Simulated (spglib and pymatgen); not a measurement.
The cell below is in an arbitrary setting: basis, origin, orientation and order of atoms are not standard.

```
PrSi2Mo2C
1.0
    4.23802    -4.23802     0.00000
    0.00000     4.23802     0.00000
    4.23802     4.23802     5.45347
C Mo Pr Si
1 2 1 2
Direct
  0.58635   0.97434   0.42248
  0.58635   0.47434   0.42248
  0.08635   0.47434   0.42248
  0.08635   0.97434   0.92248
  0.36397   0.52958   0.14486
  0.80873   0.41910   0.70010
```

Q: Reduce this cell to its standard setting and name the space group.

A: Tetragonal, point group 4/mmm, Pearson symbol tP6; the primitive cell holds 6 atoms. Sites, in one of the equivalent choices of origin:

Space group P4/mmm (No. 123); a = b = 4.238 Å, c = 5.453 Å, α = β = γ = 90.00°

| atom | site | symmetry | x | y | z |
|---|---|---|---|---|---|
| Pr | 1b | 4/mmm | 0.0000 | 0.0000 | 0.5000 |
| Si | 2h | 4mm | 0.5000 | 0.5000 | 0.2776 |
| Mo | 2f | mmm. | 0.0000 | 0.5000 | 0.0000 |
| C | 1a | 4/mmm | 0.0000 | 0.0000 | 0.0000 |

The structure is the DFT-relaxed one (GGA, GGA+U or r2SCAN) of Materials Project entry mp-21891. Analysis: spglib and pymatgen, 0.01 Å.
